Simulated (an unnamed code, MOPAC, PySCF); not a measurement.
Isomers of C3H4O2. Gas-phase values, no solvent. One relaxed conformer stands for each flexible species; it need not be the lowest. Strings in code marks are SMILES.

Quantity: electronic energy of isomers of C3H4O2 relative to `C=CC(=O)O` (C–C–C–O torsion 180°, O–C–O–H torsion 0°), in kcal/mol. The restricted reference of `C=CC(=O)O` is unstable towards unrestricted orbitals. Semi-empirical values (MOPAC) are differences of heats of formation.

Level 1: BP86/6-31G* // B3LYP-D3(BJ)/def2-TZVP (PySCF)
Level 2: HF/3-21G // B3LYP-D3(BJ)/def2-TZVP (PySCF)
Level 3: HF/cc-pVTZ // B3LYP-D3(BJ)/def2-TZVP (unnamed code)
Level 4: PM7 // B3LYP-D3(BJ)/def2-TZVP (MOPAC)

```csv
species,level 1,level 2,level 3,level 4
`O=C[C@@H]1CO1` (O–C–C–O torsion 155°),31.6,51.4,41.1,[?]
`OC#CCO`,64.2,[?],[?],51.5
"`O=C/C=C\O` (O–C–C–C torsion 0°, C–C–O–H torsion 0°)",4.18,12.5,15.4,4.34
```

**Question.** Complete the blanks.

**Answer.** 
- `O=C[C@@H]1CO1` (O–C–C–O torsion 155°), level 4: 36.1
- `OC#CCO`, level 2: 54.2
- `OC#CCO`, level 3: 59.9
